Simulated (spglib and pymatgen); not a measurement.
Given:

```cif
data_H2Cs6F24S4
_chemical_formula_sum 'Cs6 H2 S4 F24'
_space_group_name_H-M_alt 'P 1'
_space_group_IT_number 1
_cell_length_a 10.20959
_cell_length_b 10.80208
_cell_length_c 6.65169
_cell_angle_alpha 90.000
_cell_angle_beta 90.000
_cell_angle_gamma 90.000
loop_
_space_group_symop_operation_xyz
  'x, y, z'
loop_
_atom_site_label
_atom_site_type_symbol
_atom_site_fract_x
_atom_site_fract_y
_atom_site_fract_z
_atom_site_occupancy
Cs1 Cs 0.50000 0.50000 0.99570 1
Cs2 Cs 0.00000 0.00000 0.99570 1
Cs3 Cs 0.30280 0.19940 0.50030 1
Cs4 Cs 0.69720 0.80060 0.50030 1
Cs5 Cs 0.19720 0.69940 0.50030 1
Cs6 Cs 0.80280 0.30060 0.50030 1
H1 H 0.50000 0.50000 0.50930 1
H2 H 0.00000 0.00000 0.50930 1
S1 S 0.11530 0.38420 0.00080 1
S2 S 0.88470 0.61580 0.00080 1
S3 S 0.38470 0.88420 0.00080 1
S4 S 0.61530 0.11580 0.00080 1
F1 F 0.04050 0.29770 0.81180 1
F2 F 0.95950 0.70230 0.81180 1
F3 F 0.45950 0.79770 0.81180 1
F4 F 0.54050 0.20230 0.81180 1
F5 F 0.70960 0.04330 0.19590 1
F6 F 0.29040 0.95670 0.19590 1
F7 F 0.79040 0.54330 0.19590 1
F8 F 0.20960 0.45670 0.19590 1
F9 F 0.21430 0.45910 0.81410 1
F10 F 0.78570 0.54090 0.81410 1
F11 F 0.28570 0.95910 0.81410 1
F12 F 0.71430 0.04090 0.81410 1
F13 F 0.53860 0.20900 0.18100 1
F14 F 0.46140 0.79100 0.18100 1
F15 F 0.96140 0.70900 0.18100 1
F16 F 0.03860 0.29100 0.18100 1
F17 F 0.22920 0.27910 0.00010 1
F18 F 0.77080 0.72090 0.00010 1
F19 F 0.27080 0.77910 0.00010 1
F20 F 0.72920 0.22090 0.00010 1
F21 F 0.02120 0.10400 0.51050 1
F22 F 0.97880 0.89600 0.51050 1
F23 F 0.47880 0.60400 0.51050 1
F24 F 0.52120 0.39600 0.51050 1
```

What is the symmetry of this crystal? Give space group, standard cell and sites.

Orthorhombic, point group mm2, Pearson symbol oP36; the primitive cell holds 36 atoms. Sites, in one of the equivalent choices of origin:

Space group Pba2 (No. 32); a = 10.210 Å, b = 10.802 Å, c = 6.652 Å, α = β = γ = 90.00°

```csv
atom,site,symmetry,x,y,z
Cs,2a,..2,0.0000,0.0000,0.9957
Cs,4c,1,0.3028,0.1994,0.5003
H,2a,..2,0.0000,0.0000,0.5093
S,4c,1,0.1153,0.3842,0.0008
F,4c,1,0.0405,0.2977,0.8118
F,4c,1,0.2096,0.4567,0.1959
F,4c,1,0.2143,0.4591,0.8141
F,4c,1,0.0386,0.2910,0.1810
F,4c,1,0.2292,0.2791,0.0001
F,4c,1,0.0212,0.1040,0.5105
```

Coordinates from mp-1226414 of the Materials Project (computed, not measured). Analysis: spglib and pymatgen, 0.01 Å.
